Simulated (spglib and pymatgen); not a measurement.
**La(SiIr)2: a form to analyse**

```
CELL_PARAMETERS angstrom
     -2.06493     2.06493     5.17361
      2.06493    -2.06493     5.17361
      2.06493     2.06493    -5.17361
ATOMIC_POSITIONS crystal
  La 0.00000 0.00000 0.00000
  Si 0.62904 0.62904 0.00000
  Si 0.37096 0.37096 0.00000
  Ir 0.25000 0.75000 0.50000
  Ir 0.75000 0.25000 0.50000
```

Task: Give the reciprocal lattice vectors (with 2π) and the volume of the Brillouin zone.

Result: rows in 1/Å:
```
0.0000  1.5214  0.6072
1.5214  0.0000  0.6072
1.5214  1.5214  0.0000
```

Zone volume 2.811 Å⁻³.

Task: Reduce the Γ-centred 11×11×11 Monkhorst–Pack mesh by symmetry and time reversal: how many points are left?

Result: 126 of 1331.

Structure: Materials Project mp-3585, relaxed with DFT. (spglib and pymatgen; tolerance 0.01 Å.)
